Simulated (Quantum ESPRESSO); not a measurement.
KYTe₂: field gradients at the nuclei

```
KYTe2
1.0
    2.24768     1.29770     8.16702
   -2.24768     1.29770     8.16702
    0.00000    -2.59540     8.16702
K Y Te
1 1 2
Direct
  0.50000   0.50000   0.50000
  0.00000   0.00000   0.00000
  0.26334   0.26334   0.26334
  0.73666   0.73666   0.73666
```
The cell comes from the Materials Project (a computed structure). It is KYTe2 in R-3m; whether this form has been observed was not checked. Stability against distortions was not tested. The run has no spin polarisation.

Computed: field gradients by PBE PAW (JTH datasets; density from pw.x of a modified build of Quantum ESPRESSO, gradients reconstructed from it by a script), 20 Ha, k-mesh 6×6×6 through Γ.

```csv
site,site symmetry,Vzz (10²¹ V/m²),η_Q,∣C_Q∣ (MHz)
K (atom 1),-3m,-0.91,0.00,1.29 (³⁹K)
Y (atom 2),-3m,under 0.2,–,–
"Te (atoms 3, 4)",3m,-0.74,0.00,–
```

Quadrupole moments taken as inputs (sizes, barn, from the tables of PySCF and pymatgen): ³⁹K 0.0585.

Convention: |Vzz| is the largest principal value, η_Q = (Vxx − Vyy)/Vzz, |C_Q| = |eQVzz/h|. Cores are frozen. Against all-electron runs on small test molecules, this scheme's |Vzz| missed by +10 % on K. Te had no test against all-electron runs. Spin–orbit coupling is left out, a limit on Te.
